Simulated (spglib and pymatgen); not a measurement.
A powder of Dy2SnAu2 is tetragonal.

Simulated powder pattern, Fe Kα, λ = 1.93735 Å (kinematic, ideal powder, no thermal factors, no anomalous dispersion; the 18 strongest lines at most, above 1 %, up to 2θ = 90°):

```csv
2θ (°),I/Imax (%)
19.92,14
40.47,6.0
41.47,18
44.00,100
45.49,41
47.54,4.3
52.32,9.5
55.26,5.5
58.56,7.3
60.55,4.1
61.30,8.8
61.61,11
62.50,6.1
68.87,8.0
79.83,14
84.75,8.9
87.53,5.7
89.90,15
```

Assign Miller indices and find the cell.

Centring P, a = b = 7.9222 Å, c = 7.5665 Å, α = β = γ = 90.00°. Lines: 19.92° (110), 40.47° (220), 41.47° (202), 44.00° (212), 45.49° (310), 47.54° (103), 52.32° (320), 55.26° (312), 58.56° (400), 60.55° (410), 61.30° (322), 61.61° (004), 62.50° (330), 68.87° (412), 79.83° (314), 84.75° (512), 87.53° (440), 89.90° (522). The structure behind the pattern has space group P4₂/mnm (No. 136); the lines alone need not fix it.

Structure: Materials Project mp-1105466, relaxed with DFT. Worked out with spglib and pymatgen to 0.01 Å.
